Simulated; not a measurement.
**Hyperfine shifts in Li3Ni2O2F3 from spin-polarised DFT**

How far does Ni shift the 7Li, 19F and 17O resonances of Li3Ni2O2F3 at 320 K?

Calculated with an electronic-structure code; DFT, PBEsol+U, plane-wave PAW, default files (PAW set soft_2), collinear spin, scalar-relativistic.

## (1) The starting structure

The structure is tetragonal, space group I4/mmm (No. 139). Conventional cell: a = 2.940 Å, b = 2.940 Å, c = 20.781 Å, α = 90.00°, β = 90.00°, γ = 90.00°. Nearest to Ni lie 5 O at 2.08 Å and 1 F at 2.17 Å. Nearest to F lie 5 Li at 2.00 to 2.08 Å and 1 Ni at 2.17 Å. Nearest to F lie 6 Li at 2.06 to 2.08 Å. Nearest to O lie 1 Li at 2.08 Å and 5 Ni at 2.08 Å. Li has 5 F at 2.06 to 2.08 Å and 1 O at 2.08 Å nearest. Nearest to Li lie 6 F at 2.00 to 2.08 Å. Farther neighbours and most contacts between anions are not listed.

The cell is a computed entry of the Materials Project; it need not be the form that is stable at ambient conditions. The atoms were relaxed beforehand at this level of theory at fixed cell, with all moments parallel.

## (2) All moments parallel

The hyperfine field is read from the state with all Ni moments parallel, which stands for the saturated paramagnet. A Hubbard U holds the open shell closer to the ion than the plain functional does, which changes how much spin reaches the ligands.

Input file input.yaml:

```yaml
crystal:
  lattice:
    - [-1.4701872513, 1.4701872513, 10.390449]
    - [1.4701872513, -1.4701872513, 10.390449]
    - [1.4701872513, 1.4701872513, -10.390449]
  atoms:
    - { symbol: Ni, position: [0.2993096045, 0.2993096045, 0.0], spin: 2.0 }
    - { symbol: Ni, position: [0.7006903955, 0.7006903955, 0.0], spin: 2.0 }
    - { symbol: F, position: [0.5962870173, 0.5962870173, 0.0] }
    - { symbol: F, position: [0.4037129827, 0.4037129827, 0.0] }
    - { symbol: F, position: [0.0, 0.0, 0.0] }
    - { symbol: O, position: [0.8008702264, 0.8008702264, 0.0] }
    - { symbol: O, position: [0.1991297736, 0.1991297736, 0.0] }
    - { symbol: Li, position: [0.0991886842, 0.0991886842, 0.0] }
    - { symbol: Li, position: [0.9008113158, 0.9008113158, 0.0] }
    - { symbol: Li, position: [0.5, 0.5, 0.0] }
magnetization:
  spin_polarized: true
kpoints:
  mp_grid: { grid: [10, 10, 10] }
scf:
  lower_state_search: "off"
  occupations: { method: fermi_dirac, width: 0.02 }
hamiltonian:
  xc: pbesol
  hubbard: [{ species: Ni, l: d, u_eff: 5 }]
output:
  efg:
    contact_densities: true
    quadrupole_moments_barn: { Ni: 0.162, O: -0.02558, Li: -0.0401 }
  forces: false
  write_density: true
  write_potential: true
  elf: true
  volumetric_format: npy
```

On the command line:

```sh
dft run input.yaml --threads 4 --pin off --max-ram 8192MiB --backend cpu --events-out ev --progress --plain --runs-dir out
```

Numbers of over 12 decimals in the logs are rounded to 6 here.

What it wrote:

```text
[a pick of lines, long numbers rounded; other set-up, energy and force rows are left out]
Functional definition: PBEsol
Crystal: 10 atoms, lattice volume = 89.834 Å³
Basis set: ecut = 420 eV, 1719 PW (Γ), FFT grids on a1−a2, a2, a1+a3
Symmetry: 16 space group operations
Magnetic group: BNS 139.531 (UNI 1191), of the structure as read, at distance tolerance 4.5e-5 Å
k-points: 102 of 1000
Functional: x = pbesol(κ = 0.804, μ = 0.123457), c = pbesol(β = 0.046)
SCF iter   1: F=—  HF=-15925.060265 eV  |F-HF|=—  |Δ(HF+E_count)|=         —  Δρ=5.30e-1 (↑3.68e-1 ↓5.30e-1)  dr2=2.78e3  dr2_m=1.58e1  M=0.222 μB ∫|m|=0.304 μB  β_m=0.30  ethr=3.10e-3  ⟨swp⟩=9.3  Hψ=53766  notcnv=0  defer=35
preconditioner: auto → Kerker (q_TF=auto, 2.665 Å⁻¹)  [metal: Δε(μ)=0.017 eV  Ē_g=19.052 eV  σ=0.020 eV  W_gap=0.21  n_scr=32 (ndim 8)  ℏωp=28.3 eV  f_vac=0.000  D(μ)=2.61/eV (n_scr^D=14)]
SCF iter   2: F=—  HF=-15786.265338 eV  |F-HF|=—  |Δ(HF+E_count)|=    1.39e2  Δρ=2.81e-1 (↑1.40e-1 ↓2.81e-1)  dr2=5.93e2  dr2_m=1.41e1  M=0.066 μB ∫|m|=0.331 μB  β_m=0.30  ethr=3.10e-3  ⟨swp⟩=4.7  Hψ=29330  notcnv=0  defer=995
SCF iter   3: F=—  HF=-15773.713815 eV  |F-HF|=—  |Δ(HF+E_count)|=    1.26e1  Δρ=2.23e-1 (↑1.60e-1 ↓2.23e-1)  dr2=2.93e2  dr2_m=6.48e0  M=0.790 μB ∫|m|=0.904 μB  β_m=0.33  ethr=3.10e-3  ⟨swp⟩=4.0  Hψ=24601  notcnv=0  defer=778
SCF iter   4: F=—  HF=-15759.638339 eV  |F-HF|=—  |Δ(HF+E_count)|=    1.41e1  Δρ=1.65e-1 (↑1.26e-1 ↓1.65e-1)  dr2=3.55e2  dr2_m=2.79e0  M=0.633 μB ∫|m|=0.762 μB  β_m=0.19  ethr=3.10e-3  ⟨swp⟩=4.8  Hψ=23271  notcnv=0  defer=768
SCF iter   5: F=—  HF=-15753.112203 eV  |F-HF|=—  |Δ(HF+E_count)|=    6.53e0  Δρ=1.57e-1 (↑1.28e-1 ↓1.57e-1)  dr2=4.58e1  dr2_m=3.76e-1  M=1.409 μB ∫|m|=1.454 μB  β_m=0.12  ethr=3.10e-3  ⟨swp⟩=6.0  Hψ=23094  notcnv=0  defer=803
SCF iter   6: F=—  HF=-15749.775420 eV  |F-HF|=—  |Δ(HF+E_count)|=    3.34e0  Δρ=7.46e-2 (↑6.74e-2 ↓7.46e-2)  dr2=3.01e1  dr2_m=1.23e-1  M=1.672 μB ∫|m|=1.698 μB  β_m=0.28  ethr=3.10e-3  ⟨swp⟩=4.3  Hψ=23076  notcnv=0  defer=938
SCF iter   7: F=—  HF=-15763.576219 eV  |F-HF|=—  |Δ(HF+E_count)|=    1.38e1  Δρ=2.39e-1 (↑1.70e-1 ↓2.39e-1)  dr2=4.75e2  dr2_m=3.30e0  M=-0.135 μB ∫|m|=0.345 μB  β_m=0.26  ethr=3.10e-3  ⟨swp⟩=4.0  Hψ=23917  notcnv=0  defer=1011  recentre
SCF iter   8: F=—  HF=-15758.981300 eV  |F-HF|=—  |Δ(HF+E_count)|=    4.59e0  Δρ=2.37e-1 (↑1.86e-1 ↓2.37e-1)  dr2=4.44e2  dr2_m=3.26e0  M=-0.608 μB ∫|m|=0.786 μB  β_m=0.38  ethr=3.10e-3  ⟨swp⟩=3.5  Hψ=19482  notcnv=0  defer=844
SCF iter   9: F=—  HF=-15747.894155 eV  |F-HF|=—  |Δ(HF+E_count)|=    1.11e1  Δρ=1.07e-1 (↑1.07e-1 ↓9.50e-2)  dr2=8.91e1  dr2_m=2.47e-1  M=1.339 μB ∫|m|=2.705 μB  β_m=0.30  ethr=3.10e-3  ⟨swp⟩=4.6  Hψ=19385  notcnv=0  defer=888
SCF iter  10: F=—  HF=-15752.655819 eV  |F-HF|=—  |Δ(HF+E_count)|=    4.76e0  Δρ=2.12e-1 (↑1.60e-1 ↓2.12e-1)  dr2=2.78e2  dr2_m=3.49e0  M=-0.588 μB ∫|m|=2.521 μB  β_m=0.27  ethr=3.10e-3  ⟨swp⟩=3.3  Hψ=18858  notcnv=0  defer=976  recentre
[...]
SCF iter  23: F=—  HF=-15746.001552 eV  |F-HF|=—  |Δ(HF+E_count)|=   7.95e-4  Δρ=3.68e-4 (↑3.68e-4 ↓3.59e-4)  dr2=5.67e-4  dr2_m=4.63e-6  M=4.000 μB ∫|m|=4.040 μB  β_m=0.96  ethr=4.71e-6  ⟨swp⟩=3.2  Hψ=15658  notcnv=0  defer=1190
SCF iter  24: F=—  HF=-15746.001492 eV  |F-HF|=—  |Δ(HF+E_count)|=   6.04e-5  Δρ=2.80e-4 (↑1.87e-4 ↓2.80e-4)  dr2=1.74e-4  dr2_m=5.10e-6  M=4.000 μB ∫|m|=4.040 μB  β_m=0.95  ethr=7.27e-7  ⟨swp⟩=3.0  Hψ=15631  notcnv=0  defer=1174
SCF iter  25: F=—  HF=-15746.001461 eV  |F-HF|=—  |Δ(HF+E_count)|=   3.07e-5  Δρ=7.66e-5 (↑7.66e-5 ↓7.59e-5)  dr2=1.53e-5  dr2_m=4.65e-7  M=4.000 μB ∫|m|=4.040 μB  β_m=0.94  ethr=2.24e-7  ⟨swp⟩=2.1  Hψ=14642  notcnv=0  defer=1165
SCF iter  26: F=—  HF=-15746.001463 eV  |F-HF|=—  |Δ(HF+E_count)|=   1.43e-6  Δρ=3.02e-5 (↑1.95e-5 ↓3.02e-5)  dr2=1.52e-6  dr2_m=1.22e-7  M=4.000 μB ∫|m|=4.040 μB  β_m=0.97  ethr=1.96e-8  ⟨swp⟩=2.1  Hψ=14881  notcnv=0  defer=1163
SCF iter  27: F=—  HF=-15746.001463 eV  |F-HF|=—  |Δ(HF+E_count)|=   2.64e-7  Δρ=1.42e-5 (↑1.34e-5 ↓1.42e-5)  dr2=3.67e-7  dr2_m=2.77e-9  M=4.000 μB ∫|m|=4.040 μB  β_m=0.91  ethr=1.95e-9  ⟨swp⟩=2.1  Hψ=14637  notcnv=0  defer=1163
iter 28 met the thresholds in force, and the SCF goes on: an eigenvalue changes by 1.11 meV, over its tolerance of 0.50 meV (output.eigenvalues, Limitations)
SCF iter  28: F=-15746.001463 eV  HF=-15746.001463 eV  |F-HF|=4.72e-8  |Δ(HF+E_count)|=   3.88e-8  Δρ=5.79e-6 (↑5.79e-6 ↓5.46e-6)  dr2=9.10e-8  dr2_m=4.23e-10  M=4.000 μB ∫|m|=4.040 μB  β_m=0.85  ethr=1.28e-10  ⟨swp⟩=16.0  Hψ=69070  notcnv=0
iter 29 met the thresholds in force, and the SCF goes on: an eigenvalue changes by 0.40 meV, over its tolerance of 0.07 meV (output.eigenvalues, Limitations)
SCF iter  29: F=-15746.001463 eV  HF=-15746.001463 eV  |F-HF|=9.53e-9  |Δ(HF+E_count)|=   5.52e-9  Δρ=2.85e-6 (↑2.12e-6 ↓2.85e-6)  dr2=2.19e-8  dr2_m=3.67e-10  M=4.000 μB ∫|m|=4.040 μB  β_m=1.00  ethr=1.17e-10  ⟨swp⟩=1.0  Hψ=24711  notcnv=0
SCF iter  30: F=-15746.001463 eV  HF=-15746.001463 eV  |F-HF|=6.72e-8  |Δ(HF+E_count)|=   1.82e-8  Δρ=4.74e-6 (↑3.97e-6 ↓4.74e-6)  dr2=6.64e-8  dr2_m=4.64e-10  M=4.000 μB ∫|m|=4.040 μB  ethr=2.81e-11  ⟨swp⟩=1.2  Hψ=28672  notcnv=0
SCF 1 converged in 30 iterations: F = -15746.001463 eV  dr2 = 6.64e-8
SCF converged after 30 iterations
an eigenvalue changed by more than its tolerance at an iteration that met the thresholds in force, so the SCF went on 2 times, its first undamped step at iteration 29: the last check found none over its tolerance
Magnetization: 4.0000 μB (41.0000 up, 37.0000 down)
Absolute magnetization: 4.0372 μB (∫|ρ↑−ρ↓|, with the PAW one-centre terms)
Per-site moments (μB) at R_I (Å): [(1.680829, 0.857757), (1.680829, 0.857757), (0.026567, 0.825384), (0.026567, 0.825384), (0.000986694, 0.850257), (0.211298, 0.856707), (0.211298, 0.856707), (0.00162605, 0.850257), (0.00162605, 0.850257), (0.00125646, 0.825384)]
Free energy (F): -15746.001463 eV
Fermi energy:    8.705591 eV
--- PAW observables at the nuclei: V_zz in 10²¹ V/m², potentials from the cell's mean, atoms counted from 1 ---
  atom   1  Ni V_zz =    +3.242543   η = 0.0000   by run symmetry: allowed   C_q = +12.7015 MHz
            electrostatic potential = -3565.232363 V   contact ρ = 130111.506492 e/Å³   contact ρ_s (e/Å³): all electrons -1.584175, valence +3.499605
  atom   2  Ni V_zz =    +3.242543   η = 0.0000   by run symmetry: allowed   C_q = +12.7015 MHz
            electrostatic potential = -3565.232363 V   contact ρ = 130111.506492 e/Å³   contact ρ_s (e/Å³): all electrons -1.584175, valence +3.499605
  atom   3  F  V_zz =    +2.777467   η = 0.0000   by run symmetry: allowed
            electrostatic potential = -737.724485 V   contact ρ = 3108.738388 e/Å³   contact ρ_s (e/Å³): all electrons +0.349879, valence +0.419505
  atom   4  F  V_zz =    +2.777467   η = 0.0000   by run symmetry: allowed
            electrostatic potential = -737.724485 V   contact ρ = 3108.738388 e/Å³   contact ρ_s (e/Å³): all electrons +0.349879, valence +0.419505
  atom   5  F  V_zz =    -0.025074   η = 0.0000   by run symmetry: allowed
            electrostatic potential = -738.092983 V   contact ρ = 3108.284057 e/Å³   contact ρ_s (e/Å³): all electrons +0.009556, valence +0.011970
  atom   6  O  V_zz =    -2.527997   η = 0.0000   by run symmetry: allowed   C_q = +1.5636 MHz
            electrostatic potential = -621.977091 V   contact ρ = 2143.029523 e/Å³   contact ρ_s (e/Å³): all electrons +1.912389, valence +2.241368
  atom   7  O  V_zz =    -2.527997   η = 0.0000   by run symmetry: allowed   C_q = +1.5636 MHz
            electrostatic potential = -621.977091 V   contact ρ = 2143.029523 e/Å³   contact ρ_s (e/Å³): all electrons +1.912389, valence +2.241368
  atom   8  Li V_zz =    -0.093133   η = 0.0000   by run symmetry: allowed   C_q = +0.0903 MHz
            electrostatic potential = -169.619322 V   contact ρ = 92.916328 e/Å³   contact ρ_s (e/Å³): all electrons +0.009521, valence +0.009568
  atom   9  Li V_zz =    -0.093133   η = 0.0000   by run symmetry: allowed   C_q = +0.0903 MHz
            electrostatic potential = -169.619322 V   contact ρ = 92.916328 e/Å³   contact ρ_s (e/Å³): all electrons +0.009521, valence +0.009568
  atom  10  Li V_zz =    -0.005664   η = 0.0000   by run symmetry: allowed   C_q = +0.0055 MHz
            electrostatic potential = -169.597731 V   contact ρ = 92.910653 e/Å³   contact ρ_s (e/Å³): all electrons +0.008306, valence +0.008334
--- Band table (eV; the first three rows and the last of 204) ---
  k-point 0 ↑: bands = ["-96.3286", "-96.3267", "-56.8993", "-56.8839", "-56.8197", "-56.8197", "-56.8130", "-56.8130", "-36.1444", "-36.1125", "-36.0997", "-15.6341", "-15.5565", "-14.9932", "-10.8383", "-10.1747", "0.7478", "1.2677", "1.9140", "2.1978", "2.2743", "2.4525", "2.6411", "2.6669", "2.7939", "2.7939", "2.9463", "2.9463", "3.5456", "3.5456", "3.6204", "3.6204", "4.0396", "4.1205", "4.1205", "4.4328", "5.2577", "5.2577", "5.7307", "5.9393", "5.9393", "10.7151", "12.9786", "13.7090", "16.1036", "17.6664", "18.7950", "20.1612", "20.6164", "20.7787", "22.5195"]
  k-point 1 ↑: bands = ["-96.3283", "-96.3266", "-56.8985", "-56.8845", "-56.8212", "-56.8202", "-56.8151", "-56.8143", "-36.1399", "-36.1097", "-36.0986", "-15.5992", "-15.5349", "-14.9874", "-10.6953", "-10.0811", "0.8165", "1.2563", "1.7494", "1.8659", "1.8812", "2.0659", "2.4288", "2.4901", "2.7249", "2.9217", "2.9688", "3.0125", "3.4696", "3.4865", "3.5474", "3.6030", "3.8861", "3.9750", "4.0461", "4.5906", "5.2386", "5.2757", "5.9481", "6.2200", "6.4168", "11.5151", "13.3157", "13.9286", "16.3436", "17.5569", "18.8027", "19.4760", "19.9151", "20.8122", "21.2390"]
  k-point 2 ↑: bands = ["-96.3276", "-96.3262", "-56.8962", "-56.8861", "-56.8253", "-56.8218", "-56.8206", "-56.8176", "-36.1284", "-36.1026", "-36.0960", "-15.5039", "-15.4718", "-14.9616", "-10.3526", "-9.8877", "0.9251", "0.9833", "1.0594", "1.2593", "1.7984", "1.8513", "2.1867", "2.2359", "2.4731", "2.7669", "2.8955", "3.1072", "3.3564", "3.4097", "3.4097", "3.4294", "3.7013", "3.8862", "3.9235", "4.8457", "5.1994", "5.3617", "5.8582", "6.5239", "6.9865", "13.2645", "14.1714", "14.6406", "17.0555", "17.3661", "18.6600", "18.6971", "19.0632", "20.0678", "20.0966"]
  k-point 101 ↓: bands = ["-94.1792", "-94.1767", "-54.8023", "-54.7848", "-54.7180", "-54.7180", "-54.7105", "-54.7105", "-36.1422", "-36.1100", "-36.0973", "-15.5843", "-15.4994", "-14.9804", "-10.4728", "-9.5813", "1.4353", "1.9909", "3.0638", "3.1490", "3.1490", "3.1778", "3.3130", "3.3130", "3.6864", "3.7589", "3.8914", "3.8914", "4.1722", "4.1722", "4.6695", "4.6695", "5.4133", "5.7090", "5.7090", "6.4129", "6.4129", "9.4000", "9.6341", "9.7604", "10.3269", "11.1517", "12.6772", "14.6803", "15.8818", "18.0935", "18.7623", "20.1274", "21.2137", "21.6584", "21.7848"]
Occupation matrices written to <dir>
```

Wall time 74 s (4 threads of Arm Neoverse V1, shared host); peak memory 1.1 GiB; 4.7 min of CPU time.

The cell holds 4.00 μB on 2 Ni, so S = 1.00. The contact field is B = (2μ₀/3) μB ρ_s, 7.769 T for 1 e/Å³, and A_iso = γB/(2πS) sums over all ions. The valence part leaves out the polarisation of the shells that the files keep in the core (H has none; for Li and Na most or all inner electrons count as valence):

```tsv
site	atom	atoms in cell	links to Ni	field (T)	valence part (T)	A_iso (MHz)
Li(1)	8	2	5 Ni through links of 88 to 91° (8) and 180° (1)	0.0740	0.0743	1.22
Li(2)	10	1	2 Ni through links of 180° (2)	0.0645	0.0648	1.07
F(1)	3	2	bonded to 1 Ni at 2.17 Å	2.72	3.26	109
F(2)	5	1	no Ni within 3.2 Å	0.0742	0.0930	2.98
O	6	2	bonded to 5 Ni at 2.08 Å	14.9	17.4	-85.8
```

(Continued in part 2 of 2.)

[Logs are printed without paths, hosts, clocks, repeated set-up lines and the standing remarks that a program may print on its own settings, such as how far it seeks lower states.]

[Hosts, paths, dates, database ids (printed as entryN), source tags and the programs' standing remarks are cut or masked in the printed files.]
